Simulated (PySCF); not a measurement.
Gas-phase reaction: SnF4 + 2 FO = SnO2 + 6 F

Computed with PySCF and rigid-rotor harmonic-oscillator thermochemistry at 1 bar. † marks an energy on the PBE0/def2-TZVP geometry and frequencies. Open shells (unrestricted): FO (multiplicity 2), F (multiplicity 2); the rest are closed-shell singlets. Spin-orbit splitting is ignored; it lowers the true energy and changes the entropy of FO, F. B3LYP is the form with VWN-RPA correlation. Sn: scalar-relativistic def2 core potential, no spin-orbit coupling. SnO2: computed as isolated molecules; such fragments, hydroxides, amides, oligomers or adducts are transient or little studied in the gas.

| level | ΔH°(298 K), kJ |
|---|---|
| B3LYP/def2-TZVP† | ? |
| HF/def2-TZVP† | 821 |
| PBE/def2-TZVP† | 1471 |
| PBE0/def2-SVP† | ? |
| ωB97X-V/def2-TZVP† | 1419 |

### Question
Fill in the missing entries.

### Answer

- B3LYP/def2-TZVP†, ΔH°(298 K), kJ: 1351
- PBE0/def2-SVP†, ΔH°(298 K), kJ: 1367
